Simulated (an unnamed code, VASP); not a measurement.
# Cross-check of SiSn2 between VASP and the unnamed code, part 2 of 2

One calculation is typed for both programs; each brings its own data sets. How far apart do they land? The cell is generated by rule, not measured, and may not be a known phase. The cell is taken from a series of runs on this material, whose earlier steps may have relaxed, scaled, displaced or heated it; both programs get it as it stands.

VASP 6.6.1 and the unnamed code.

So far. Step 2 (unnamed code: single point, PBEsol, pair 1): The run ends at a pressure of -0.01 GPa, with forces up to 0.31 eV/Å. Step 3 (VASP: single point, PBEsol, pair 1): The run ends at a pressure of -0.11 GPa, with forces up to 0.31 eV/Å.

The structure was built from a prototype and need not be the compound's stable phase.

**5. The unnamed code: single point, PBEsol, pair 2**

Level of this step: the unnamed code beside VASP: Kohn-Sham DFT, plane waves, PBEsol (unnamed code).

With cell and atoms fixed, the geometry can't cause a difference; cores, projectors, grids and the points listed under the comparison can.

The cell is taken from a series of runs on this material, whose earlier steps may have relaxed, scaled, displaced or heated it; both programs get it as it stands.

Input file input.yaml:

```yaml
crystal:
  lattice:
    - [-5.7670116997, 0.0, 0.0]
    - [0.0, -5.7670116997, -5.7670116997]
    - [0.0, -5.7670116997, 5.7670116997]
  atoms:
    - { symbol: Si, position: [0.0, 0.0049577238, 0.0] }
    - { symbol: Si, position: [0.0, 0.4950422762, 0.5] }
    - { symbol: Si, position: [0.5, 0.0049577238, 0.5] }
    - { symbol: Si, position: [0.5, 0.4950422762, 0.0] }
    - { symbol: Sn, position: [0.75, 0.25, 0.5] }
    - { symbol: Sn, position: [0.75, 0.75, 0.0] }
    - { symbol: Sn, position: [0.25, -0.0171657272, 0.25] }
    - { symbol: Sn, position: [0.25, 0.5171657272, 0.75] }
    - { symbol: Sn, position: [0.25, -0.0171657272, 0.75] }
    - { symbol: Sn, position: [0.25, 0.5171657272, 0.25] }
    - { symbol: Sn, position: [0.75, 0.75, 0.5] }
    - { symbol: Sn, position: [0.75, 0.25, 0.0] }
kpoints:
  mp_grid: { grid: [6, 6, 6] }
hamiltonian:
  xc: pbesol
scf:
  occupations: { method: methfessel_paxton, width: 0.2 }
output:
  forces: true
  stress: true
  eigenvalues: true
  write_density: true
  write_potential: true
  elf: true
  volumetric_format: npy
```

Run with:

```console
> dft run input.yaml --threads 8 --pin off --max-ram 14336MiB --backend cpu --events-out ev --progress --plain --runs-dir out
```

Numbers of over 12 decimals in the logs are rounded to 6 here.

Log:

```text
[...]
Crystal: 12 atoms, lattice volume = 383.603 Å³
Basis set: ecut = 420 eV, 7467 PW (Γ), exchange–correlation on 80×120×120 points (8 copies of the dense FFT grid, shifted against one another)
Bands: 77, of which v1, the nominal top of the filled ones, is band 64 counted from 1 (63 counted from 0)
Symmetry: 8 space group operations
[...]
k-points: 64 of 216
[...]
k-point 0: bands = [... 60 lower, 4.7536, 4.9132, 4.9787, 7.4606, 7.5399, 7.5436, 7.7176, 7.7262, ... 9 higher]
  k-point 1: bands = [... 60 lower, 4.9917, 5.0791, 5.1447, 7.0026, 7.0675, 7.0780, 7.5062, 7.6343, ... 9 higher]
  k-point 2: bands = [... 60 lower, 5.3437, 5.4120, 5.6978, 6.4444, 6.5501, 6.7508, 7.2565, 7.4413, ... 9 higher]
  k-point 63: bands = [... 60 lower, 4.9068, 4.9068, 4.9511, 4.9511, 7.5647, 7.5647, 7.8969, 7.8969, ... 9 higher]
[key lines of the parts left out:]
SCF converged after 8 iterations
Free energy (F): -50074.569484 eV
Fermi energy:    6.474089 eV
P = ⅓ Tr σ = -0.0912 GPa (-0.912 kbar)
```

It took 21 s on 8 threads of Arm Neoverse V2, shared host; peak memory 2.4 GiB.

The run ends at a pressure of -0.09 GPa, with forces up to 0.53 eV/Å.

**6. VASP: single point, PBEsol, pair 2**

The same cell, functional, mesh and smearing now go to VASP, with its own data sets.

Input file INCAR:

```
SYSTEM = SiSn2
PREC = Accurate
ENCUT = 500
EDIFF = 1E-06
NELM = 120
ISMEAR = 1
SIGMA = 0.2
LREAL = .FALSE.
ALGO = Normal
GGA = PS
NBANDS = 79
LORBIT = 11
LWAVE = .FALSE.
LCHARG = .FALSE.
ISIF = 2
LASPH = .TRUE.
GGA_COMPAT = .FALSE.
KPAR = 2
```

Input file POSCAR:

```
SiSn2
1.0
   -5.7670116997      0.0000000000      0.0000000000
    0.0000000000     -5.7670116997     -5.7670116997
    0.0000000000     -5.7670116997      5.7670116997
Si Sn
4 8
Direct
    0.0000000000      0.0049577238      0.0000000000
    0.0000000000      0.4950422762      0.5000000000
    0.5000000000      0.0049577238      0.5000000000
    0.5000000000      0.4950422762      0.0000000000
    0.7500000000      0.2500000000      0.5000000000
    0.7500000000      0.7500000000      0.0000000000
    0.2500000000      0.9828342728      0.2500000000
    0.2500000000      0.5171657272      0.7500000000
    0.2500000000      0.9828342728      0.7500000000
    0.2500000000      0.5171657272      0.2500000000
    0.7500000000      0.7500000000      0.5000000000
    0.7500000000      0.2500000000      0.0000000000
```

Input file KPOINTS:

```
Automatic mesh
0
Gamma
6 6 6
0 0 0
```

The projector-augmented-wave data sets are Si and Sn_d (PBE family, release 64).

Run with:

```console
> mpirun -np 2 vasp_std
```

Log:

```text
[banner, memory and clock lines left out]
running    2 mpi-ranks, on    1 nodes
[...]
[... a notice as in an earlier step ...]

 LDA part: xc-table for (Slater+PW92), standard interpolation
 POSCAR, INCAR and KPOINTS ok, starting setup
[...]
entering main loop
       N       E                     dE             d eps       ncg     rms          rms(c)
DAV:   1     0.140881528926E+04    0.14088E+04   -0.57646E+04 10679   0.205E+03
DAV:   2     0.191514771689E+03   -0.12173E+04   -0.11870E+04 10112   0.608E+02
DAV:   3    -0.316377232936E+02   -0.22315E+03   -0.21383E+03 11159   0.215E+02
DAV:   4    -0.481175534227E+02   -0.16480E+02   -0.15987E+02 11608   0.613E+01
[...]
DAV:  11    -0.474403361154E+02    0.16550E-03   -0.11987E-03 11616   0.198E-01    0.560E-02
DAV:  12    -0.474403399207E+02   -0.38053E-05   -0.21054E-04 11110   0.922E-02    0.283E-02
DAV:  13    -0.474403407436E+02   -0.82293E-06   -0.84987E-06 11182   0.144E-02
   1 F= -.47440341E+02 E0= -.47433873E+02  d E =-.194028E-01
```

Hardware: 2 MPI ranks of AMD EPYC 7R43 (Zen 3), shared host.

Parts of OUTCAR (step 6):

```text
  Total       -0.2379073     -0.8315184     -0.8315184      0.0000000      0.1287263     -0.0000000
  in kB       -0.9936555     -3.4729613     -3.4729613      0.0000000      0.5376448     -0.0000000
  external PRESSURE =      -2.6465260 kB  Pullay stress =       0.0000000 kB

 POSITION                                       TOTAL-FORCE (eV/Angst)
 -----------------------------------------------------------------------------------
      0.00000     -0.02859     -0.02859        -0.039113     -0.027818     -0.027818
      0.00000     -5.73842      0.02859        -0.039113      0.027818      0.027818
     -2.88351     -2.91210      2.85491         0.039113     -0.027818     -0.027818
     -2.88351     -2.85491     -2.85491         0.039113      0.027818      0.027818
     -4.32526     -4.32526      1.44175         0.000000     -0.000000     -0.000000
     -4.32526     -4.32526     -4.32526        -0.000000     -0.000000     -0.000000
     -1.44175     -7.10977     -4.22626        -0.000000      0.371867      0.371867
     -1.44175     -7.30776      1.34276        -0.000000     -0.371867     -0.371867
     -1.44175     -9.99328     -1.34276        -0.000000      0.371867      0.371867
     -1.44175     -4.42425     -1.54075         0.000000     -0.371867     -0.371867
     -4.32526     -7.20876     -1.44175        -0.000000     -0.000000     -0.000000
     -4.32526     -1.44175     -1.44175         0.000000     -0.000000     -0.000000
 -----------------------------------------------------------------------------------
    total drift:                               -0.000000     -0.000000     -0.000000

  FREE ENERGIE OF THE ION-ELECTRON SYSTEM (eV)
  ---------------------------------------------------
  free  energy   TOTEN  =       -47.4403407436 eV

  energy  without entropy=      -47.4209379090  energy(sigma->0) =      -47.43387313

[... 2 parts as in an earlier step ...]

[... 1 further part left out ...]
[key lines of the parts left out:]
E-fermi :   4.8266
```

The run ends at a pressure of -0.26 GPa, with forces up to 0.53 eV/Å.

**7. Differences**

The two programs side by side:

```tsv
quantity	unnamed code	VASP	difference
pressure (GPa)	-0.09	-0.26	+0.17
```

Forces on 8 of the 12 atoms, those with the largest forces and the largest differences (eV/Å; atoms numbered as in POSCAR):

```tsv
atom	unnamed code x, y, z	VASP x, y, z
Si1	-0.040, -0.026, -0.026	-0.039, -0.028, -0.028
Si2	-0.040, 0.026, 0.026	-0.039, 0.028, 0.028
Si3	0.040, -0.026, -0.026	0.039, -0.028, -0.028
Si4	0.040, 0.026, 0.026	0.039, 0.028, 0.028
Sn7	0.000, 0.373, 0.373	0.000, 0.372, 0.372
Sn8	0.000, -0.373, -0.373	0.000, -0.372, -0.372
Sn9	0.000, 0.373, 0.373	0.000, 0.372, 0.372
Sn10	0.000, -0.373, -0.373	0.000, -0.372, -0.372
```

The forces differ by 0.9 meV/Å r.m.s., which is 0.5 % of the r.m.s. force of 0.176 eV/Å (both taken over all components).

**8. The unnamed code: single point, PBEsol, pair 3**

A single point takes one fixed geometry, so differences don't come from the geometry; what else differs is listed under the comparison.

The cell is taken from a series of runs on this material, whose earlier steps may have relaxed, scaled, displaced or heated it; both programs get it as it stands.

Input file input.yaml:

```yaml
crystal:
  lattice:
    - [-5.7670116997, 0.0, 0.0]
    - [0.0, -5.7670116997, -5.7670116997]
    - [0.0, -5.7670116997, 5.7670116997]
  atoms:
    - { symbol: Si, position: [0.0, 0.0077907088, 0.0] }
    - { symbol: Si, position: [0.0, 0.4922092912, 0.5] }
    - { symbol: Si, position: [0.5, 0.0077907088, 0.5] }
    - { symbol: Si, position: [0.5, 0.4922092912, 0.0] }
    - { symbol: Sn, position: [0.75, 0.25, 0.5] }
    - { symbol: Sn, position: [0.75, 0.75, 0.0] }
    - { symbol: Sn, position: [0.25, -0.0269747141, 0.25] }
    - { symbol: Sn, position: [0.25, 0.5269747141, 0.75] }
    - { symbol: Sn, position: [0.25, -0.0269747141, 0.75] }
    - { symbol: Sn, position: [0.25, 0.5269747141, 0.25] }
    - { symbol: Sn, position: [0.75, 0.75, 0.5] }
    - { symbol: Sn, position: [0.75, 0.25, 0.0] }
kpoints:
  mp_grid: { grid: [6, 6, 6] }
hamiltonian:
  xc: pbesol
scf:
  occupations: { method: methfessel_paxton, width: 0.2 }
output:
  forces: true
  stress: true
  eigenvalues: true
```

Run with:

```console
> dft run input.yaml --threads 8 --pin off --max-ram 14336MiB --backend cpu --events-out ev --progress --plain --runs-dir out
```

Log:

```text
[...]
Crystal: 12 atoms, lattice volume = 383.603 Å³
Basis set: ecut = 420 eV, 7467 PW (Γ), exchange–correlation on 80×120×120 points (8 copies of the dense FFT grid, shifted against one another)
Bands: 77, of which v1, the nominal top of the filled ones, is band 64 counted from 1 (63 counted from 0)
Symmetry: 8 space group operations
[...]
k-points: 64 of 216
[...]
k-point 0: bands = [... 60 lower, 4.7642, 4.9428, 5.0737, 7.3643, 7.5424, 7.5524, 7.7069, 7.7229, ... 9 higher]
  k-point 1: bands = [... 60 lower, 5.0000, 5.1730, 5.2076, 7.0116, 7.0147, 7.0655, 7.5146, 7.6283, ... 9 higher]
  k-point 2: bands = [... 60 lower, 5.3575, 5.5046, 5.7265, 6.4437, 6.5942, 6.7037, 7.2144, 7.4489, ... 9 higher]
  k-point 63: bands = [... 60 lower, 4.9212, 4.9212, 5.0204, 5.0204, 7.4825, 7.4825, 7.9998, 7.9998, ... 9 higher]
[key lines of the parts left out:]
SCF converged after 8 iterations
Free energy (F): -50074.782152 eV
Fermi energy:    6.457490 eV
P = ⅓ Tr σ = -0.2341 GPa (-2.341 kbar)
```

Wall time 15 s (8 threads of Arm Neoverse V2, shared host); peak memory 2.4 GiB.

The run ends at a pressure of -0.23 GPa, with forces up to 0.78 eV/Å.

**9. VASP: single point, PBEsol, pair 3**

The same cell, functional, mesh and smearing now go to VASP, with its own data sets.

INCAR is that of step 6.

Input file POSCAR:

```
SiSn2
1.0
   -5.7670116997      0.0000000000      0.0000000000
    0.0000000000     -5.7670116997     -5.7670116997
    0.0000000000     -5.7670116997      5.7670116997
Si Sn
4 8
Direct
    0.0000000000      0.0077907088      0.0000000000
    0.0000000000      0.4922092912      0.5000000000
    0.5000000000      0.0077907088      0.5000000000
    0.5000000000      0.4922092912      0.0000000000
    0.7500000000      0.2500000000      0.5000000000
    0.7500000000      0.7500000000      0.0000000000
    0.2500000000      0.9730252859      0.2500000000
    0.2500000000      0.5269747141      0.7500000000
    0.2500000000      0.9730252859      0.7500000000
    0.2500000000      0.5269747141      0.2500000000
    0.7500000000      0.7500000000      0.5000000000
    0.7500000000      0.2500000000      0.0000000000
```

KPOINTS is that of step 6.

Run with:

```console
> mpirun -np 2 vasp_std
```

Log:

```text
[... set-up lines as in an earlier step ...]
 entering main loop
       N       E                     dE             d eps       ncg     rms          rms(c)
DAV:   1     0.141117994242E+04    0.14112E+04   -0.57627E+04 10661   0.205E+03
DAV:   2     0.192095128439E+03   -0.12191E+04   -0.11884E+04 10112   0.609E+02
DAV:   3    -0.317048093170E+02   -0.22380E+03   -0.21444E+03 11191   0.215E+02
DAV:   4    -0.483167420150E+02   -0.16612E+02   -0.16106E+02 11608   0.615E+01
[...]
DAV:  11    -0.476526085651E+02    0.16022E-03   -0.94975E-04 11930   0.186E-01    0.331E-02
DAV:  12    -0.476526202816E+02   -0.11717E-04   -0.18231E-04 11215   0.914E-02    0.254E-02
DAV:  13    -0.476526198118E+02    0.46979E-06   -0.98707E-06 12744   0.163E-02
   1 F= -.47652620E+02 E0= -.47646088E+02  d E =-.195963E-01
```

From OUTCAR (step 9):

```text
  Total       -0.3138117     -1.2744214     -1.2744214     -0.0000000      0.5030135      0.0000000
  in kB       -1.3106818     -5.3228121     -5.3228121     -0.0000000      2.1009112      0.0000000
  external PRESSURE =      -3.9854353 kB  Pullay stress =       0.0000000 kB

 POSITION                                       TOTAL-FORCE (eV/Angst)
 -----------------------------------------------------------------------------------
      0.00000     -0.04493     -0.04493        -0.104383     -0.008931     -0.008931
      0.00000     -5.72208      0.04493        -0.104383      0.008931      0.008931
     -2.88351     -2.92843      2.83858         0.104383     -0.008931     -0.008931
     -2.88351     -2.83858     -2.83858         0.104383      0.008931      0.008931
     -4.32526     -4.32526      1.44175        -0.000000      0.000000      0.000000
     -4.32526     -4.32526     -4.32526        -0.000000      0.000000      0.000000
     -1.44175     -7.05320     -4.16970        -0.000000      0.546770      0.546770
     -1.44175     -7.36433      1.28619        -0.000000     -0.546770     -0.546770
     -1.44175     -9.93671     -1.28619        -0.000000      0.546770      0.546770
     -1.44175     -4.48082     -1.59732        -0.000000     -0.546770     -0.546770
     -4.32526     -7.20876     -1.44175        -0.000000      0.000000      0.000000
     -4.32526     -1.44175     -1.44175        -0.000000     -0.000000      0.000000
 -----------------------------------------------------------------------------------
    total drift:                               -0.000000     -0.000000     -0.000000

  FREE ENERGIE OF THE ION-ELECTRON SYSTEM (eV)
  ---------------------------------------------------
  free  energy   TOTEN  =       -47.6526198118 eV

  energy  without entropy=      -47.6330235479  energy(sigma->0) =      -47.64608772

[... 2 parts as in an earlier step ...]

[... 1 further part left out ...]
[key lines of the parts left out:]
E-fermi :   4.8101
```

The run ends at a pressure of -0.40 GPa, with forces up to 0.77 eV/Å.

**10. Differences**

Both answers:

```tsv
quantity	unnamed code	VASP	difference
pressure (GPa)	-0.23	-0.40	+0.16
```

Forces on 8 of the 12 atoms, those with the largest forces and the largest differences (eV/Å; atoms numbered as in POSCAR):

```tsv
atom	unnamed code x, y, z	VASP x, y, z
Si1	-0.107, -0.006, -0.006	-0.104, -0.009, -0.009
Si2	-0.107, 0.006, 0.006	-0.104, 0.009, 0.009
Si3	0.107, -0.006, -0.006	0.104, -0.009, -0.009
Si4	0.107, 0.006, 0.006	0.104, 0.009, 0.009
Sn7	0.000, 0.548, 0.548	0.000, 0.547, 0.547
Sn8	0.000, -0.548, -0.548	0.000, -0.547, -0.547
Sn9	0.000, 0.548, 0.548	0.000, 0.547, 0.547
Sn10	0.000, -0.548, -0.548	0.000, -0.547, -0.547
```

The forces differ by 1.7 meV/Å r.m.s., which is 0.7 % of the r.m.s. force of 0.260 eV/Å (both taken over all components).

**11. Summary of results**

| Quantity | Value |
| --- | --- |
| r.m.s. force difference (single point, PBEsol, pair 1) | 0.39 meV/Å |
| r.m.s. force difference (single point, PBEsol, pair 2) | 0.94 meV/Å |
| r.m.s. force difference (single point, PBEsol, pair 3) | 0.66 % of the r.m.s. force |

What this shows: The r.m.s. force difference is 0.66 % of the r.m.s. force (single point, PBEsol, pair 3), within the 3 % picked in this series as the mark of a large difference. Such differences can come from data sets, numerical settings and the points named under the comparisons, not from the functional's error against experiment.

[Lines on the potential files, build, host, timing and source positions are cut from VASP's logs without a mark.]

[Logs are printed without paths, hosts, clocks, repeated set-up lines and the standing remarks that a program may print on its own settings, such as how far it seeks lower states.]

[Hosts, paths, dates, database ids (printed as entryN), source tags and the programs' standing remarks are cut or masked in the printed files.]

[VASP runs that did not converge can be left out without a line of their own.]
